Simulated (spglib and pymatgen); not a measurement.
Space group Pnma (No. 62); a = 6.7175 Å, b = 4.2317 Å, c = 7.1911 Å, α = 90.00°, β = 90.00°, γ = 90.00°

| atom | site | symmetry | x | y | z |
|---|---|---|---|---|---|
| Tm | 4c | .m. | 0.0172 | 0.2500 | 0.8029 |
| Ga | 4c | .m. | 0.1781 | 0.2500 | 0.4211 |
| Ni | 4c | .m. | 0.2894 | 0.2500 | 0.0935 |

**Question.** How many optical modes are there at Γ, of which symmetry, and which show in IR and Raman spectra?

**Answer.** Point group mmm, 12 atoms in the primitive cell, 36 modes. Γ = 6Ag + 3B1g + 6B2g + 3B3g + 3Au + 6B1u + 3B2u + 6B3u. Acoustic: B1u + B2u + B3u. IR active: 5B1u + 2B2u + 5B3u. Raman active: 6Ag + 3B1g + 6B2g + 3B3g. Silent: 3Au. (Labels as in phonopy's character tables, standard setting.)

The structure is the DFT-relaxed one (GGA, GGA+U or r2SCAN) of Materials Project entry mp-1101855. By spglib and pymatgen, symprec 0.01 Å.
